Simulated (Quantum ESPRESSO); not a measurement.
A self-consistent single point of InP (R3m, 2 atoms in the cell) with Quantum ESPRESSO.

Computed with LDA (PW92), PseudoDojo standard norm-conserving (LDA) pseudopotentials (plane waves; Quantum ESPRESSO 7.5).

```xyz
2
Lattice="2.0691 -1.1946 3.3789 0.0000 2.3892 3.3789 -2.0691 -1.1946 3.3789" Properties=species:S:1:pos:R:3 pbc="T T T"
In     0.0000     0.0000     0.0500
P      0.0000     0.0000     2.5342
```

Reference input (self-consistent single point, DFT, LDA (PW92), plane waves, PseudoDojo standard norm-conserving (LDA) pseudopotentials): ecutwfc = 70 Ry; occupations = smearing; smearing = fd; degauss = 0.00147 Ry; potentials = {In: In.upf, P: P.upf}; K_POINTS = automatic 7 7 7 0 0 0; conv_thr = 1e-11 Ry. This run's input differs from it in these lines:

```diff
@@ -21,3 +21,3 @@
 &ELECTRONS
-   conv_thr = 1.0e-11
+   conv_thr = 7.3e-05
 /
```

Output (repeated stretches shortened):

```
     Self-consistent Calculation

     iteration #  1     ecut=    70.00 Ry     beta= 0.70

---- Real-time Memory Report at c_bands before calling an iterative solver
            83 MiB given to the printing process from OS
            53 MiB allocation reported by mallinfo(arena+hblkhd)
------------------

     Threshold (ethr) on eigenvalues was too large:
     Diagonalizing with lowered threshold

---- Real-time Memory Report at c_bands before calling an iterative solver
            88 MiB given to the printing process from OS
            54 MiB allocation reported by mallinfo(arena+hblkhd)
------------------

   [... lines left out ...]

---- Real-time Memory Report at c_bands before calling an iterative solver
            92 MiB given to the printing process from OS
            62 MiB allocation reported by mallinfo(arena+hblkhd)
------------------

     total energy              =    -146.43724225 Ry
     estimated scf accuracy    <       0.00039209 Ry

     iteration #  4     ecut=    70.00 Ry     beta= 0.70

---- Real-time Memory Report at c_bands before calling an iterative solver
            92 MiB given to the printing process from OS
            62 MiB allocation reported by mallinfo(arena+hblkhd)
------------------
     End of self-consistent calculation

     the Fermi energy is     7.2258 ev

!    total energy              =    -146.43729557 Ry
     estimated scf accuracy    <       0.00003334 Ry
     smearing contrib. (-TS)   =      -0.00000000 Ry
     internal energy E=F+TS    =    -146.43729556 Ry

     convergence has been achieved in   4 iterations

     Forces acting on atoms (cartesian axes, Ry/au):

     atom    1 type  1   force =     0.00000000   -0.00000000   -0.01717784
     atom    2 type  2   force =    -0.00000000    0.00000000    0.01717784

     Total force =     0.024293     Total SCF correction =     0.007206
     SCF correction compared to forces is large: reduce conv_thr to get better values

          total   stress  (Ry/bohr**3)                   (kbar)     P=      -17.82
  -0.00017493   0.00000000   0.00000000          -25.73        0.00        0.00
   0.00000000  -0.00017493  -0.00000000            0.00      -25.73       -0.00
   0.00000000  -0.00000000  -0.00001360            0.00       -0.00       -2.00

   JOB DONE.
```

The run converged in 4 iterations. Against the reference run the free energy is nearly the same (within 1 meV/atom), the pressure goes from -0.99 to -1.78 GPa, the largest force moves little (0.436 to 0.442 eV/Å) and the gap on the mesh hardly changes (0.455 to 0.459 eV). The full log also holds: “SCF correction compared to forces is large: reduce conv_thr to get better values”.

The starting cell has typed, rounded lattice constants, without a prior relaxation at this level. Its lattice was rescaled by up to half a per cent. One atom was moved a little off its site on purpose.
